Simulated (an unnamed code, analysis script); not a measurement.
```json
{"subject": "Stoner picture of BaCo2As2", "lattice_ang": [[-2.001, 2.001, 6.1956], [2.001, -2.001, 6.1956], [2.001, 2.001, -6.1956]], "atoms": [["Ba", 0.0, 0.0, 0.0], ["Co", 0.75, 0.25, 0.5], ["Co", 0.25, 0.75, 0.5], ["As", 0.6571, 0.6571, 0.0], ["As", 0.3429, 0.3429, 0.0]], "method": "PBEsol, PAW set soft_1 (files made for PBE); collinear runs at fixed total moment and in a field on the spins (and 4 further levels or steps)", "program": "unnamed code and analysis script 1", "settings_of_one_run": "cutoff 420 eV, 14×14×14 k-mesh, Fermi-Dirac occupations, smearing width 0.05 eV", "notes": "In doubt: the program’s search for lower states was switched off, so a lower magnetic state than those reached may exist.", "results": {"state_of_the_free_run": "ferromagnetic", "net_moment_of_the_free_run": "1.1 μB", "energy_of_the_free_run_from_the_state_without_spin": "-47.3 meV a cell", "lowest_of_the_fixed_moments_tried": "M = 1 μB, -46.3 meV", "dm_db_between_0_and_300_t": "0.262 μB a cell per 1000 T"}}
```

Wall times in the study that this comes from, which may hold more runs than are used here (unnamed code, BaCo2As2, 5 atoms, cutoff 420 eV), on shared hosts:

| run | level | k-mesh | hardware | runs | wall time |
| --- | --- | --- | --- | --- | --- |
| SCF | PBEsol, spin-polarised | 12×12×12 | 1 thread of Intel Xeon at 2.50GHz (Skylake/Cascade Lake) | 1 | 8.4 min |
| SCF, from a saved state | PBEsol, spin-polarised | 14×14×14 | 2 threads of Intel Xeon at 2.50GHz (Skylake/Cascade Lake) | 1 | 3.1 min |
| SCF | PBEsol | 14×14×14 | 1 thread of Intel Xeon at 2.50GHz (Skylake/Cascade Lake) | 2 | 2.5 to 2.6 min each |
| SCF | PBEsol, spin-polarised | 14×14×14 | 1 thread of Intel Xeon at 2.50GHz (Skylake/Cascade Lake) | 13 | 4.9 to 6.9 min each |

Each time is that of one step. Some steps read the files of earlier runs, which need not all be listed here.

[Logs and program files are shortened in this print: banners, set-up blocks, solver, clock and traceback lines can be left out without a mark of their own.]

[Logs are printed without paths, hosts, clocks, repeated set-up lines and the standing remarks that a program may print on its own settings, such as how far it seeks lower states.]

[Hosts, paths, dates, database ids (printed as entryN), source tags and the programs' standing remarks are cut or masked in the printed files.]
